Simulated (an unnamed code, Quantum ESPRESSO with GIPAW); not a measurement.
# 13C and 1H NMR of C2H3N2O, calculated, part 2 of 2

The task is to compute the NMR parameters of C2H3N2O site by site.

Quantum ESPRESSO with GIPAW; PBEsol.

So far. Step 3 (GIPAW: job nmr): In this run the largest span is that of O (site symmetry m), with principal values -35.2, -14.9 and 278.0 ppm. On O the least shielded direction lies along its short bond to C.

## 4. Field gradients

Level of this step: DFT, PBEsol, plane-wave PAW, default files, scalar-relativistic, field gradients (unnamed code).

2H, 17O and 14N have a quadrupole moment, which couples to the field gradient and broadens the lines. The gradient is a property of the ground-state density and needs no response; it is taken from a second code that counts the whole PAW charge. C_Q = eQV_zz/h, with Q = 0.00285783 barn for 2H, -0.02558 barn for 17O, 0.02044 barn for 14N.

This step: DFT, PBEsol, plane-wave PAW, default files (PAW set soft_2), scalar-relativistic, field gradients (unnamed code), on the same atoms.

The input, input.yaml:

```yaml
crystal:
  lattice:
    - [3.6865, -3.773, 0.0]
    - [3.6865, 3.773, 0.0]
    - [0.0, 0.0, 10.579]
  atoms:
    - { symbol: O, position: [0.7827290781, 0.2172709219, 0.038169741] }
    - { symbol: O, position: [0.2172709219, 0.7827290781, 0.538169741] }
    - { symbol: O, position: [0.2172709219, 0.7827290781, 0.961830259] }
    - { symbol: O, position: [0.7827290781, 0.2172709219, 0.461830259] }
    - { symbol: "N", position: [0.4882869687, 0.812935505, 0.1345722654] }
    - { symbol: "N", position: [0.5117130313, 0.187064495, 0.6345722654] }
    - { symbol: "N", position: [0.812935505, 0.4882869687, 0.8654277346] }
    - { symbol: "N", position: [0.187064495, 0.5117130313, 0.3654277346] }
    - { symbol: "N", position: [0.5117130313, 0.187064495, 0.8654277346] }
    - { symbol: "N", position: [0.4882869687, 0.812935505, 0.3654277346] }
    - { symbol: "N", position: [0.187064495, 0.5117130313, 0.1345722654] }
    - { symbol: "N", position: [0.812935505, 0.4882869687, 0.6345722654] }
    - { symbol: C, position: [0.7089912095, 0.2910087905, 0.9315091271] }
    - { symbol: C, position: [0.2910087905, 0.7089912095, 0.4315091271] }
    - { symbol: C, position: [0.2910087905, 0.7089912095, 0.0684908729] }
    - { symbol: C, position: [0.7089912095, 0.2910087905, 0.5684908729] }
    - { symbol: C, position: [0.4628943541, 0.3242554205, 0.75] }
    - { symbol: C, position: [0.5371056459, 0.6757445795, 0.25] }
    - { symbol: C, position: [0.3242554205, 0.4628943541, 0.25] }
    - { symbol: C, position: [0.6757445795, 0.5371056459, 0.75] }
    - { symbol: H, position: [0.2689105309, 0.3978258578, 0.75] }
    - { symbol: H, position: [0.7310894691, 0.6021741422, 0.25] }
    - { symbol: H, position: [0.3978258578, 0.2689105309, 0.25] }
    - { symbol: H, position: [0.6021741422, 0.7310894691, 0.75] }
    - { symbol: H, position: [0.6076745633, 0.9556197198, 0.0977869574] }
    - { symbol: H, position: [0.3923254367, 0.0443802802, 0.5977869574] }
    - { symbol: H, position: [0.9556197198, 0.6076745633, 0.9022130426] }
    - { symbol: H, position: [0.0443802802, 0.3923254367, 0.4022130426] }
    - { symbol: H, position: [0.3923254367, 0.0443802802, 0.9022130426] }
    - { symbol: H, position: [0.6076745633, 0.9556197198, 0.4022130426] }
    - { symbol: H, position: [0.0443802802, 0.3923254367, 0.0977869574] }
    - { symbol: H, position: [0.9556197198, 0.6076745633, 0.5977869574] }
kpoints:
  mp_grid: { grid: [3, 3, 2] }
scf:
  occupations: { method: fixed }
hamiltonian:
  xc: pbesol
  pseudopotentials: { kind: paw, frozen_core: stored }
output:
  forces: false
  stress: false
  efg:
    quadrupole_moments_barn: { O: -0.02558, "N": 0.02044, H: 0.00285783 }
```

On the command line:

```console
$ dft run input.yaml --threads 4 --pin off --max-ram 24576MiB --backend cpu --events-out ev --progress --plain --runs-dir out
```

The program printed:

```text
[... set-up, SCF cycles and energies left out ...]
--- PAW observables at the nuclei: V_zz in 10²¹ V/m², potentials from the cell's mean, atoms counted from 1 ---
  atom   1  O  V_zz =   +11.658395   η = 0.7509   by run symmetry: allowed   C_q = -7.2110 MHz
  atom   2  O  V_zz =   +11.658395   η = 0.7509   by run symmetry: allowed   C_q = -7.2110 MHz
  atom   3  O  V_zz =   +11.658395   η = 0.7509   by run symmetry: allowed   C_q = -7.2110 MHz
  atom   4  O  V_zz =   +11.658395   η = 0.7509   by run symmetry: allowed   C_q = -7.2110 MHz
  atom   5  N  V_zz =    -8.903622   η = 0.3241   by run symmetry: allowed   C_q = -4.4005 MHz
  atom   6  N  V_zz =    -8.903622   η = 0.3241   by run symmetry: allowed   C_q = -4.4005 MHz
  atom   7  N  V_zz =    -8.903622   η = 0.3241   by run symmetry: allowed   C_q = -4.4005 MHz
  atom   8  N  V_zz =    -8.903622   η = 0.3241   by run symmetry: allowed   C_q = -4.4005 MHz
  atom   9  N  V_zz =    -8.903622   η = 0.3241   by run symmetry: allowed   C_q = -4.4005 MHz
  atom  10  N  V_zz =    -8.903622   η = 0.3241   by run symmetry: allowed   C_q = -4.4005 MHz
  atom  11  N  V_zz =    -8.903622   η = 0.3241   by run symmetry: allowed   C_q = -4.4005 MHz
  atom  12  N  V_zz =    -8.903622   η = 0.3241   by run symmetry: allowed   C_q = -4.4005 MHz
  atom  13  C  V_zz =    +2.168322   η = 0.1712   by run symmetry: allowed
  atom  14  C  V_zz =    +2.168322   η = 0.1712   by run symmetry: allowed
  atom  15  C  V_zz =    +2.168322   η = 0.1712   by run symmetry: allowed
  atom  16  C  V_zz =    +2.168322   η = 0.1712   by run symmetry: allowed
  atom  17  C  V_zz =    -2.678166   η = 0.5820   by run symmetry: allowed
  atom  18  C  V_zz =    -2.678166   η = 0.5820   by run symmetry: allowed
  atom  19  C  V_zz =    -2.678166   η = 0.5820   by run symmetry: allowed
  atom  20  C  V_zz =    -2.678166   η = 0.5820   by run symmetry: allowed
  atom  21  H  V_zz =    +2.532445   η = 0.0234   by run symmetry: allowed   C_q = +0.1750 MHz
  atom  22  H  V_zz =    +2.532445   η = 0.0234   by run symmetry: allowed   C_q = +0.1750 MHz
  atom  23  H  V_zz =    +2.532445   η = 0.0234   by run symmetry: allowed   C_q = +0.1750 MHz
  atom  24  H  V_zz =    +2.532445   η = 0.0234   by run symmetry: allowed   C_q = +0.1750 MHz
  atom  25  H  V_zz =    +2.508424   η = 0.2399   by run symmetry: allowed   C_q = +0.1733 MHz
  atom  26  H  V_zz =    +2.508424   η = 0.2399   by run symmetry: allowed   C_q = +0.1733 MHz
  atom  27  H  V_zz =    +2.508424   η = 0.2399   by run symmetry: allowed   C_q = +0.1733 MHz
  atom  28  H  V_zz =    +2.508424   η = 0.2399   by run symmetry: allowed   C_q = +0.1733 MHz
  atom  29  H  V_zz =    +2.508424   η = 0.2399   by run symmetry: allowed   C_q = +0.1733 MHz
  atom  30  H  V_zz =    +2.508424   η = 0.2399   by run symmetry: allowed   C_q = +0.1733 MHz
  atom  31  H  V_zz =    +2.508424   η = 0.2399   by run symmetry: allowed   C_q = +0.1733 MHz
  atom  32  H  V_zz =    +2.508424   η = 0.2399   by run symmetry: allowed   C_q = +0.1733 MHz
[the lines on potentials at the nuclei are left out]
```

The job ended after 4 s (4 threads of Arm Neoverse V1, shared host; peak memory 0.85 GiB).

Among nuclei of half-integer spin the second-order effect is largest for 17O on O (spin 5/2, C_Q -7.21 MHz): at 9.4 T it moves the centre of gravity of the MAS line by -126 ppm from δ_iso, and by a quarter of that at twice the field, by δ_Q = −(3/40)(C_Q/ν0)²(1 + η²/3)[I(I+1) − 3/4]/[I²(2I−1)²] × 10⁶ ppm with ν0 = 54.3 MHz.

## 5. Sites, surroundings and shifts

A shielding is counted from the bare nucleus and a shift from a reference compound, with the opposite sign. A fitted line does better than one reference, as its slope takes up part of the functional's error. For ¹H and ⁷Li, with little paramagnetic shielding, slope and scatter come mostly from geometry, vibration and the shape term.

Shifts follow from reference lines fitted to measured solids with this functional and these files. 13C: δ = (162.2 − σ), zero at TMS, fitted to 6 measured values, from C, KHCO3, Li2CO3, MgCO3, Na2CO3 and SiC, with a scatter of 0.77 ppm r.m.s., on σ without the shape term; 1H: δ = (29.71 − σ) / 1.204, zero at TMS, fitted to 11 measured values, from Ca(BH4)2, Ca(OH)2, CsH2PO4, LiBH4, LiH, MgH2, NaH, NaOH and NH4H2PO4, with a scatter of 0.61 ppm r.m.s., with σ taken with the shape term of a sphere (6.4 ppm here). Kinds of site that fitted badly were split off after the misses were seen, so the scatter is that of the points kept.

Covalently bonded atoms count as neighbours within 1.18 times the sum of their radii. Otherwise a cation's neighbours lie within 1.2 times its shortest bond (1.3 for large cations, each anion's radius taken off where they differ), and an anion's are the cations that count it.

```
site  atom no.  atoms in cell                       surroundings     bonds (Å)  δ_iso (ppm)  C_Q (MHz)   η_Q
   O         1              4                         bound to C         1.258            -      -7.21  0.75
   N         5              8                 bound to 2 C and H  1.05 to 1.45            -      -4.40  0.32
C(1)        13              4                               CON2  1.26 to 1.36        160.8          -     -
C(2)        17              4                              CN2CH  1.10 to 1.57         64.3          -     -
H(1)        21              4                         bound to C         1.103         4.72      0.175  0.02
H(2)        25              8  bound to N, H bond to O at 1.76 Å         1.045         8.56      0.173  0.24
```

By surroundings the C shifts are 4-coordinate: 64.3; 3-coordinate: 160.8 ppm. The 2 H sites spread over 4.62 ppm in shielding, from H(2) (least shielded) to H(1).

Simulated spectrum: 13C static powder, 16.4 T (175.6 MHz), lines broadened by 3.5 ppm; rigid lattice, with dipolar and J couplings left out.

δ (ppm), intensity and a bar:
```
    240.6       0.00 
    233.8       0.00 
    227.1       0.00 
    220.4       0.05 #
    214.1       0.15 #####
    207.4       0.16 #####
    200.7       0.17 #####
    194.4       0.18 #####
    187.7       0.19 ######
    181.0       0.21 ######
    174.8       0.22 #######
    168.0       0.25 ########
    161.3       0.29 #########
    154.5       0.39 ############
    151.4       0.48 ##############
    148.3       0.40 ############
    141.6       0.30 #########
    134.9       0.26 ########
    128.6       0.24 #######
    121.9       0.22 ######
    115.2       0.20 ######
    108.9       0.02 #
    102.2       0.00 
     95.5       0.02 #
     88.7       0.31 #########
     82.5       0.35 ###########
     75.8       0.40 ############
     69.0       0.47 ##############
     62.8       0.60 ##################
     56.1       1.00 ##############################
     49.3       0.64 ###################
     43.1       0.13 ####
     36.4       0.01 
     29.7       0.00 
     23.4       0.00
```

Most prominent maxima (ppm: height): 151.4: 0.48, 56.1: 1.00.

Simulated spectrum: 1H MAS at 62.5 kHz, 18.8 T (800.5 MHz), lines broadened by 0.5 ppm; rigid lattice, with dipolar and J couplings left out. Lines over 1.5 % of the strongest (ppm: area): 8.56: 1.00, 4.72: 0.50.

At this broadening the 2 isotropic lines are resolved; in a real sample the residual dipolar coupling among these abundant spins may hide that.

Simulated spectrum: 17O static powder, 16.4 T (94.7 MHz), central transition to second order, lines broadened by 4.7 ppm; the axis counts ppm from the isotropic position of O, as −Δσ; rigid lattice, with dipolar and J couplings and satellite transitions left out.

offset (ppm), intensity and a bar:
```
    155.7       0.00 
    146.7       0.00 
    137.6       0.00 
    128.5       0.02 #
    120.2       0.06 ##
    111.1       0.07 ##
    102.0       0.07 ##
     93.7       0.07 ##
     84.6       0.08 ##
     75.6       0.08 ##
     67.2       0.08 ##
     58.1       0.08 ###
     49.1       0.09 ###
     40.0       0.09 ###
     31.6       0.09 ###
     22.6       0.10 ###
     13.5       0.10 ###
      5.1       0.11 ###
     -3.9       0.11 ###
    -13.0       0.12 ####
    -21.3       0.13 ####
    -30.4       0.14 ####
    -39.5       0.16 #####
    -48.5       0.17 #####
    -56.9       0.19 ######
    -65.9       0.22 ######
    -75.0       0.26 ########
    -83.4       0.33 ##########
    -92.4       0.48 ##############
   -101.5       0.99 ##############################
   -102.2       1.00 ##############################
   -109.9       0.19 ######
   -118.9       0.01 
   -128.0       0.00 
   -136.4       0.00
```

Most prominent maxima (ppm: height): -102.2: 1.00.

## 6. What came out

| Item | Value |
| --- | --- |
| 13C shift | 160.8, 64.3 ppm |
| 1H shift | 8.56, 4.72 ppm |
| 2H size of C_Q | 0.173, 0.175 MHz |
| 17O shielding without shape term | 76.0 ppm |
| 17O size of C_Q | 7.21 MHz |
| 15N shielding without shape term | 117.0 ppm |
| 14N size of C_Q | 4.40 MHz |

In words: 13C has 2 sites, in the ratio 1:1: C(1) (CON2) at a shift of 160.8 and C(2) (CN2CH) at a shift of 64.3 ppm. 1H has 2 sites, in the ratio 2:1: H(2) (bound to N, H bond to O at 1.76 Å) at a shift of 8.56 and H(1) (bound to C) at a shift of 4.72 ppm. No sound run at another cutoff or mesh is at hand, so convergence rests on the f-sum rule and on experience with these files. Hydrogen's values are less sure: spans of ¹H carry errors of some ppm on PAW files, the bulk susceptibility matters on its narrow scale, and it is treated as a fixed classical nucleus at 0 K. In PBE checks against another PAW code, field gradients made this way came out (cores as stored) 4 to 9 % larger on O (three silicas and corundum) and 6 % smaller on Al (corundum alone). This build of gipaw.x prints that it is not audited and that its numbers are no references by themselves. It also reports spline_ps as false although the input sets it; why was not traced. The field gradients use PAW files made for PBE.

[Banner, clock, file and message-heading lines were taken out of the pw.x and gipaw.x logs.]

[Logs are printed without paths, hosts, clocks, repeated set-up lines and the standing remarks that a program may print on its own settings, such as how far it seeks lower states.]

[Hosts, paths, dates, database ids (printed as entryN), source tags and the programs' standing remarks are cut or masked in the printed files.]

[Where no reference line passes its bar on scatter, no shift is given, so a measured shift of this compound may stand uncompared.]

[This study's Quantum ESPRESSO runs used a patched development version (8.0dev).]
